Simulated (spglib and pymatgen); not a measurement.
Total pair distribution g(r) of the ideal crystal, all pairs weighted alike, broadened by a Gaussian of σ = 0.08 Å:

```
r (Å) | g(r)
      1.6 |  0.00
      1.7 | # 0.05
      1.8 | ##### 0.48
      1.9 | ############## 1.25
      2.0 | ############ 1.04
      2.1 | #### 0.32
      2.2 | # 0.09
      2.3 | ####### 0.62
      2.4 | ############## 1.24
      2.5 | ###### 0.53
      2.6 | ## 0.16
      2.7 | ######## 0.70
      2.8 | ############ 1.11
      2.9 | ############### 1.34
      3.0 | ######################## 2.17
      3.1 | ########################### 2.38
      3.2 | ################## 1.60
      3.3 | ################## 1.64
      3.4 | ############################## 2.68
      3.5 | ####################### 2.07
      3.6 | ###### 0.52
      3.7 | ######## 0.68
      3.8 | ############# 1.20
      3.9 | ########## 0.90
      4.0 | ############ 1.08
      4.1 | ###### 0.57
      4.2 | # 0.07
      4.3 | # 0.08
      4.4 | #### 0.32
      4.5 | ### 0.29
      4.6 | ## 0.21
      4.7 | ###### 0.55
      4.8 | ############ 1.12
      4.9 | ################# 1.54
      5.0 | ###################### 1.95
      5.1 | ############################ 2.51
      5.2 | #################### 1.76
      5.3 | ######### 0.78
      5.4 | ####### 0.65
      5.5 | ############ 1.05
      5.6 | ######## 0.72
      5.7 | ###### 0.53
      5.8 | ######## 0.73
      5.9 | ####### 0.61
      6.0 | ##### 0.49
```

Problem. To which candidate does the pair distribution belong?
A) LaWClO4, Pnma (No. 62), a = 19.5415 Å, b = 6.0577 Å, c = 3.9396 Å, α = β = γ = 90.00°
B) La3Ta(Cl3O2)2, P6₃/m (No. 176), a = b = 13.0057 Å, c = 4.0154 Å, α = β = 90.00°, γ = 120.00°
C) LaSClO4, P2₁/c (No. 14), a = 6.8249 Å, b = 8.2270 Å, c = 8.7351 Å, α = γ = 90.00°, β = 113.84°
D) Ce3Ta(ClO2)3, P6₃/m (No. 176), a = b = 9.3217 Å, c = 5.4101 Å, α = β = 90.00°, γ = 120.00°

Solution. B, La3Ta(Cl3O2)2, P6₃/m (No. 176), a = b = 13.0057 Å, c = 4.0154 Å, α = β = 90.00°, γ = 120.00°

Other candidates: LaWClO4, DFT-relaxed, Materials Project mp-558773; Ce3Ta(ClO2)3, DFT-relaxed, Materials Project mp-558609; LaSClO4, DFT-relaxed, Materials Project mp-559820.

Coordinates from mp-1211290 of the Materials Project (computed, not measured). By spglib and pymatgen, symprec 0.01 Å.
